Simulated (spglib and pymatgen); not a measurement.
ZrCoH$_{3}$: one structure

ZrCoH₃: orthorhombic, a = 3.4820 Å, b = 10.4611 Å, c = 4.3691 Å, α = 90.00°, β = 90.00°, γ = 90.00°.

### Question
Compute d for (0 -2 3) and (-1 1 2) and their interplanar angle.

### Answer
d(0 -2 3) = 1.403 Å, d(-1 1 2) = 1.822 Å, angle between normals 40.8°; both lie in the zone [-7 -3 -2].

### Question
Compute d for (3 -2 1) and (2 -1 3) and their interplanar angle.

### Answer
d(3 -2 1) = 1.097 Å, d(2 -1 3) = 1.111 Å, angle between normals 35.3°; both lie in the zone [-5 -7 1].

### Question
Compute d for (123) and (0 -1 2) and their interplanar angle.

### Answer
d(123) = 1.301 Å, d(0 -1 2) = 2.138 Å, angle between normals 34.5°; both lie in the zone [7 -2 -1].

Coordinates from mp-1188065 of the Materials Project (computed, not measured). (spglib and pymatgen; tolerance 0.01 Å.)
